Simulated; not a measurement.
Someone proposes this structure and relaxes it. [acetic acid]+ (intended: bonds 1 C–C, 3 C–H, 2 C–O, 1 H–O), torsions set: C1-C2-O3-H8 = 120 deg, H5-C1-C2-O3 = 120 deg.

```xyz
8

C     -0.8947    -0.2166    -0.0965
C      0.5173     0.2487    -0.3050
O      1.0944     0.6096     0.8511
O      1.0938     0.3059    -1.3559
H     -1.5769     0.4110    -0.6598
H     -0.9817    -1.2513    -0.4190
H     -1.1325    -0.1742     0.9636
H      1.8802     0.0670     1.0214
```
Charge +1, spin multiplicity 2.

Problem. Does this structure survive relaxation with PBE0-D3(BJ)/def2-TZVP, unrestricted, and what comes out?

Solution. After 12 energy evaluations the energy has fallen by 0.73 eV and the intended bonds are there. The end point (Cs): minimum. The set torsions now read 180, 180°.

Final geometry:
Bond lengths (Å): C1–C2 1.480, C1–H5 1.090, C1–H6 1.097, C1–H7 1.097, C2–O3 1.277, C2–O4 1.249, O3–H8 0.977; angles (°): C2–C1–H5 112.2, C2–C1–H6 106.6, C2–C1–H7 106.6, H5–C1–H6 110.4, H5–C1–H7 110.5, H6–C1–H7 110.4, C1–C2–O3 120.7, C1–C2–O4 116.3, O3–C2–O4 123.0, C2–O3–H8 115.0.

At the end point <S²> = 0.76. Bonds are judged by distance (1.2 times the sum of covalent radii, 1.32 for bridging hydrogen, 1.5 where pieces are held stiffly; atoms across a flat four-ring of two O, N, S or halogen bridges, and doubly bridged s-block atoms, are not joined).
